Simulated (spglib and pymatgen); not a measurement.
**K2Pt in Fm-3m**

Space group Fm-3m (No. 225); a = b = c = 7.5629 Å, α = β = γ = 90.00°

```tsv
atom	site	symmetry	x	y	z
K	8c	-43m	0.2500	0.2500	0.2500
Pt	4a	m-3m	0.0000	0.0000	0.0000
```

Task: How many optical modes are there at Γ, of which symmetry, and which show in IR and Raman spectra?

Result: Point group m-3m, 3 atoms in the primitive cell, 9 modes. Γ = T2g + 2T1u. Acoustic: T1u. IR active: T1u. Raman active: T2g. Silent: none. (Labels as in phonopy's character tables, standard setting.)

Structure: Materials Project mp-1062676, relaxed with DFT. Worked out with spglib and pymatgen to 0.01 Å.
